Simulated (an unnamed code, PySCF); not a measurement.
This singlet lies 2.06 eV below the relaxed triplet at the level B3LYP-D3(BJ)/def2-TZVP (PySCF).

All values below come from B3LYP-D3(BJ)/def2-TZVP in the unnamed code. No frequencies were computed at this level.

Input for the unnamed code:
```yaml
crystal:
  periodic: [false, false, false]
  atoms:
    - { symbol: C, position_ang: [1.249164, -0.167686, -0.016406] }
    - { symbol: C, position_ang: [-0.022444, 0.003036, 0.000294] }
    - { symbol: H, position_ang: [-0.493246, 0.97595, 0.024016] }
    - { symbol: H, position_ang: [-0.733475, -0.811299, -0.007904] }
basis:
  gaussian: { orbitals: def2-tzvp }
hamiltonian:
  xc: b3lyp
  dispersion: d3bj
relax:
  max_steps: 150
```

Output:

```
Functional definition: B3LYP
448 factors; their error is unknown
mean field evaluation 1: about -2098.8160 eV, gradient 4.5e1 eV
mean field evaluation 2: about -2097.6022 eV, gradient 4.7e1 eV
mean field evaluation 4: about -2103.2811 eV, gradient 3.0e0 eV
mean field evaluation 8: about -2103.3081 eV, gradient 2.4e-2 eV
mean field evaluation 16: about -2103.3019 eV, gradient 4.9e-6 eV
mean field -2103.30189121 eV, -77.2949188326 hartree, gradient 4.9e-6 eV, S^2 0.000000; 0 other end points of the search recorded, 0 dependent functions left out
reference -2103.30207218 eV, -77.2949254833 hartree; 7, 7 occupied and 67, 67 virtual orbitals, 448 factors
relax step   1: F+E_penalty+E_count = -2103.37180044 eV  Δ(F+E_penalty+E_count) = +0.000e0 eV  max|allowed force component| = 6.766e-1 eV/Å  Δτ_max = 0.0000 Å  (27 SCF iters, accepted)
these checks for a lower state are left out or cut short: starts, cluster_reference, orbital_swaps, neighbouring_geometries, increment
448 factors; their error is unknown
mean field -2103.31489082 eV, -77.2953965597 hartree, gradient 7.3e-6 eV, S^2 0.000000; 0 other end points of the search recorded, 0 dependent functions left out
reference -2103.31507249 eV, -77.2954032357 hartree; 7, 7 occupied and 67, 67 virtual orbitals, 448 factors
relax step   2: F+E_penalty+E_count = -2103.38479421 eV  Δ(F+E_penalty+E_count) = -1.299e-2 eV  max|allowed force component| = 4.035e-1 eV/Å  Δτ_max = 0.0160 Å  (31 SCF iters, accepted)
these checks for a lower state are left out or cut short: starts, cluster_reference, orbital_swaps, neighbouring_geometries, increment
448 factors; their error is unknown
mean field -2103.32263399 eV, -77.2956811158 hartree, gradient 7.3e-6 eV, S^2 0.000000; 0 other end points of the search recorded, 0 dependent functions left out
reference -2103.32281700 eV, -77.2956878415 hartree; 7, 7 occupied and 67, 67 virtual orbitals, 448 factors
relax step   3: F+E_penalty+E_count = -2103.39256892 eV  Δ(F+E_penalty+E_count) = -7.775e-3 eV  max|allowed force component| = 3.863e-2 eV/Å  Δτ_max = 0.0267 Å  (31 SCF iters, accepted)
these checks for a lower state are left out or cut short: starts, cluster_reference, orbital_swaps, neighbouring_geometries, increment
448 factors; their error is unknown
mean field evaluation 32: about -2103.2893 eV, gradient 3.2e0 eV
mean field -2103.31357804 eV, -77.2953483159 hartree, gradient 7.6e-6 eV, S^2 0.000000; 0 other end points of the search recorded, 0 dependent functions left out
reference -2103.31376220 eV, -77.2953550835 hartree; 7, 7 occupied and 67, 67 virtual orbitals, 448 factors
relax step   4: F+E_penalty+E_count = -2103.38351413 eV  Δ(F+E_penalty+E_count) = +9.055e-3 eV  max|allowed force component| = 3.431e-1 eV/Å  Δτ_max = 0.0408 Å  (29 SCF iters, rejected (line search))
these checks for a lower state are left out or cut short: starts, cluster_reference, orbital_swaps, neighbouring_geometries, increment
448 factors; their error is unknown
mean field -2103.32266792 eV, -77.2956823629 hartree, gradient 7.2e-6 eV, S^2 0.000000; 0 other end points of the search recorded, 0 dependent functions left out
reference -2103.32285087 eV, -77.2956890859 hartree; 7, 7 occupied and 67, 67 virtual orbitals, 448 factors
relax step   5: F+E_penalty+E_count = -2103.39260407 eV  Δ(F+E_penalty+E_count) = -3.515e-5 eV  max|allowed force component| = 1.837e-2 eV/Å  Δτ_max = 0.0017 Å  (31 SCF iters, accepted)
these checks for a lower state are left out or cut short: starts, cluster_reference, orbital_swaps, neighbouring_geometries, increment
448 factors; their error is unknown
mean field -2103.32267482 eV, -77.2956826164 hartree, gradient 7.2e-6 eV, S^2 0.000000; 0 other end points of the search recorded, 0 dependent functions left out
reference -2103.32285777 eV, -77.2956893397 hartree; 7, 7 occupied and 67, 67 virtual orbitals, 448 factors
relax step   6: F+E_penalty+E_count = -2103.39261005 eV  Δ(F+E_penalty+E_count) = -5.976e-6 eV  max|allowed force component| = 3.306e-4 eV/Å  Δτ_max = 0.0003 Å  (32 SCF iters, accepted)
448 factors; their error is unknown
mean field evaluation 64: about -2103.3056 eV, gradient 2.8e0 eV
mean field -2103.32267482 eV, -77.2956826164 hartree, gradient 7.2e-6 eV, S^2 0.000000; 1 other end points of the search recorded, 0 dependent functions left out
reference -2103.32285777 eV, -77.2956893397 hartree; 7, 7 occupied and 67, 67 virtual orbitals, 448 factors
Total energy: -2103.39279300 eV, -77.2982594119 hartree
Atom 0 at     1.232584    -0.165445    -0.016187 Å, force     0.000331    -0.000017    -0.000004 eV/Å
Atom 1 at    -0.046680     0.006280     0.000616 Å, force    -0.000297    -0.000013     0.000003 eV/Å
Atom 2 at    -0.468096     1.008390     0.024374 Å, force     0.000001     0.000063     0.000001 eV/Å
Atom 3 at    -0.717809    -0.849223    -0.008803 Å, force    -0.000034    -0.000033    -0.000000 eV/Å
Dipole moment:    -0.515686     0.069224     0.006772 e Å
```

Cost: very roughly 3 core-seconds.
